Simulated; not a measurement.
## Input and output of a self-consistent single point for Li₂Cu₃Ge (P1, 6 atoms in the cell) (unnamed code)

Method: LDA (PW92), PAW files made with PBE (plane waves; the unnamed code).

The input file:

Input for the unnamed code:
```yaml
crystal:
  lattice:
    - [2.48373000, 1.43398200, 3.94919000]
    - [-2.48373000, 1.43398200, 3.94919000]
    - [0.00000000, -2.86796400, 3.94919000]
  atoms:
    - { symbol: Li, position: [0.63395600, 0.62056200, 0.63280900] }
    - { symbol: Li, position: [0.37594200, 0.36831600, 0.37587700] }
    - { symbol: Cu, position: [-0.00512900, 0.50369200, 0.00759900] }
    - { symbol: Cu, position: [-0.01446200, 0.01701600, 0.49360500] }
    - { symbol: Cu, position: [0.52191900, -0.01105400, -0.01050400] }
    - { symbol: Ge, position: [-0.01222600, 0.00146700, 0.00061300] }
basis:
  ecutwfc: 30.9 Ry
kpoints:
  mp_grid: { grid: [4, 4, 4] }
hamiltonian:
  xc: lda
  pseudopotentials: { paw: { folder: ./paw }, kind: paw }
scf:
  occupations: { method: gaussian, width: 0.0073 Ry }
output:
  forces: true
  eigenvalues: true
  stress: true
```

Log, with long lists cut:

```
WARN dft: RAYON_NUM_THREADS=1 ignored (pool sized by the plan → 1); use --threads N
Pseudopotentials: kind: paw
Pseudopotential: Li, paw, valence charge 3
Pseudopotential: Cu, paw, valence charge 19
Pseudopotential: Ge, paw, valence charge 14
Crystal: 6 atoms, lattice volume = 84.393 Å³
Basis set: ecut = 420.4159175005146 eV, 1669 PW (Γ)
Bands: 47, of which v1, the nominal top of the filled ones, is band 39 counted from 1 (38 counted from 0)
Symmetry: 1 space group operations
Space group: P1 (ITA 1), of the structure as read, at distance tolerance 4.4e-5 Å
k-points: 36 of 64 (time reversal used)
PAW frozen core: Cu, regenerated for the run's functional, and the local potential with it
PAW frozen core: Ge, regenerated for the run's functional, and the local potential with it
Initial density: superposition of atomic densities (chi_scale 0.1, normalization cell, long waves kept (reshape's long-wave potential 0.00 eV rms))
Initial wavefunctions: pseudopotential atomic-orbital guess
Eigensolver: davidson
Functional: x = slater, c = lda
SCF iter   1: F=—  HF=-24291.847541 eV  |F-HF|=—  |Δ(HF+E_count)|=         —  Δρ=2.61e-1  dr2=4.16e1  ethr=3.10e-3  ⟨swp⟩=5.9  Hψ=5533  notcnv=0  defer=11
all-band conjugate gradients solve this SCF's bands
preconditioner: auto → Kerker (q_TF=auto, 2.687 Å⁻¹)
SCF iter   2: F=—  HF=-24288.138979 eV  |F-HF|=—  |Δ(HF+E_count)|=    3.71e0  Δρ=7.48e-2  dr2=4.92e0  ethr=3.10e-3  ⟨swp⟩=2.0  Hψ=3463  notcnv=0  defer=90
SCF iter   3: F=—  HF=-24287.446586 eV  |F-HF|=—  |Δ(HF+E_count)|=   6.92e-1  Δρ=4.14e-2  dr2=1.72e0  ethr=3.10e-3  ⟨swp⟩=2.0  Hψ=2173  notcnv=0  defer=102
SCF iter   4: F=—  HF=-24287.184400 eV  |F-HF|=—  |Δ(HF+E_count)|=   2.62e-1  Δρ=1.15e-2  dr2=2.35e-1  ethr=2.24e-3  ⟨swp⟩=2.0  Hψ=1866  notcnv=0  defer=102
SCF iter   5: F=—  HF=-24287.144561 eV  |F-HF|=—  |Δ(HF+E_count)|=   3.98e-2  Δρ=2.37e-3  dr2=5.91e-3  ethr=3.05e-4  ⟨swp⟩=2.0  Hψ=2701  notcnv=0  defer=111
SCF iter   6: F=—  HF=-24287.147259 eV  |F-HF|=—  |Δ(HF+E_count)|=   2.70e-3  Δρ=2.03e-3  dr2=3.18e-3  ethr=7.68e-6  ⟨swp⟩=2.0  Hψ=2899  notcnv=0  defer=111
SCF iter   7: F=—  HF=-24287.145926 eV  |F-HF|=—  |Δ(HF+E_count)|=   1.33e-3  Δρ=8.68e-4  dr2=7.45e-4  ethr=4.13e-6  ⟨swp⟩=2.0  Hψ=2463  notcnv=0  defer=111
SCF iter   8: F=—  HF=-24287.145830 eV  |F-HF|=—  |Δ(HF+E_count)|=   9.61e-5  Δρ=3.16e-4  dr2=1.12e-4  ethr=9.67e-7  ⟨swp⟩=2.0  Hψ=2209  notcnv=0  defer=111
SCF iter   9: F=—  HF=-24287.145806 eV  |F-HF|=—  |Δ(HF+E_count)|=   2.46e-5  Δρ=1.91e-4  dr2=2.63e-5  ethr=1.45e-7  ⟨swp⟩=2.0  Hψ=2464  notcnv=0  defer=111
SCF iter  10: F=—  HF=-24287.145790 eV  |F-HF|=—  |Δ(HF+E_count)|=   1.58e-5  Δρ=4.57e-5  dr2=2.54e-6  ethr=3.41e-8  ⟨swp⟩=2.0  Hψ=2457  notcnv=0  defer=111
SCF iter  11: F=—  HF=-24287.145789 eV  |F-HF|=—  |Δ(HF+E_count)|=   4.36e-7  Δρ=1.24e-5  dr2=1.44e-7  ethr=3.29e-9  ⟨swp⟩=2.0  Hψ=2461  notcnv=0  defer=111
SCF iter  12: F=-24287.145789 eV  HF=-24287.145789 eV  |F-HF|=1.95e-8  |Δ(HF+E_count)|=   1.43e-8  Δρ=5.26e-6  dr2=2.07e-8  ethr=1.30e-10  ⟨swp⟩=9.6  Hψ=6374  notcnv=0
SCF 1 converged in 12 iterations: F = -24287.145789 eV  dr2 = 2.07e-8
SCF converged after 12 iterations
Free energy (F): -24287.145789 eV
Harris-Foulkes:  -24287.145789 eV  (|F-HF|=1.95e-8)
Internal energy: -24287.136722 eV  (E = F + TS)
E sigma→0 (E₀):  -24287.141255 eV
Entropy (-TS):   -0.009068 eV (-1.511 meV/atom)
Fermi energy:    9.413679 eV
--- Per-component energies (eV) ---
  E_band       = -1744.914997
  E_kinetic    = 917.644869
  E_local      = -20194.310645  (includes V_loc(G=0)·N_el)
  E_nonlocal   = 2865.289505
  E_hartree    = 8794.173215
  E_xc         = -295.793659
  E_vxc        = -356.630469  (∫ρ·V_xc dr)
  E_paw        = -7219.228862  (= ΣΔE_a)
  E_vpaw       = -2565.251125  (= ΣTr[D̂ρ^β])
  E_aug_tail   = 0.003052  (compensation charges beyond the density's cutoff)
  E_ewald      = -9158.171506
  E_core_change = 3.257309  (= ΣΔE_core)
  E_smearing   = -0.009068  (= −TS)
  E_closure    = 0.000000  (closes the sum)
  Σ components = -24287.145789   (vs F -24287.145789, Δ=0.00e0)
--- Forces (eV/Å), atoms counted from 1 ---
  atom   1  Li    -0.08936201     0.01049033    -0.03140694
  atom   2  Li    -0.06229800    -0.00879971    -0.03461958
  atom   3  Cu     0.48128778     0.10153474    -0.23652378
  atom   4  Cu     0.40346201     0.21633191    -0.04040227
  atom   5  Cu    -0.98405532    -0.54367433    -0.48936885
  atom   6  Ge     0.25094028     0.22410988     0.83231340
  max |Σ_I F_I| component: 2.53e-5 eV/Å
--- Stress (GPa, compression-positive) ---
       -5.358742       0.009161       0.259985
        0.009160      -5.501711       0.196493
        0.259985       0.196492      -3.862348
  P = ⅓ Tr σ = -4.9076 GPa (-49.076 kbar)
  The stress holds the Pulay correction. Without it, at fixed plane waves, as pw.x and ABINIT print it: P = -4.9606 GPa
--- Band table (eV; the first three rows and the last of 36) ---
  k-point 0: bands = ["-102.3804", "-102.3647", "-102.3569", "-60.3218", "-60.2617", "-60.2514", "-60.1708", "-60.1648", "-60.1573", "-60.1144", "-60.1110", "-60.1074", "-35.3884", "-35.3543", "-14.7067", "-14.7047", "-14.7025", "-14.6713", [...]
  k-point 1: bands = ["-102.3798", "-102.3646", "-102.3575", "-60.3139", "-60.2651", "-60.2510", "-60.1698", "-60.1616", "-60.1520", "-60.1186", "-60.1160", "-60.1126", "-35.3876", "-35.3550", "-14.7065", "-14.7039", "-14.7006", "-14.6711", [...]
  k-point 2: bands = ["-102.3792", "-102.3645", "-102.3582", "-60.3039", "-60.2709", "-60.2502", "-60.1695", "-60.1555", "-60.1435", "-60.1287", "-60.1249", "-60.1137", "-35.3867", "-35.3559", "-14.7064", "-14.7035", "-14.6983", "-14.6709", [...]
  k-point 35: bands = ["-102.3804", "-102.3647", "-102.3569", "-60.3218", "-60.2617", "-60.2514", "-60.1708", "-60.1648", "-60.1573", "-60.1144", "-60.1110", "-60.1074", "-35.3869", "-35.3557", "-14.7007", "-14.6986", "-14.6974", "-14.6708", [...]
```

The run converged in 12 iterations.

The starting cell comes from a database of computed structures (which also holds hypothetical and non-ambient phases and stackings), without a prior relaxation at this level. Its atoms were displaced at random from the sites of space group no. 166. Spin polarisation is off. With a pressure of about -5 GPa the cell is away from its equilibrium volume at this level. Forces in this geometry exceed 1 eV/Å. The unnamed code's pressure includes its estimate of the finite-basis (Pulay) stress.
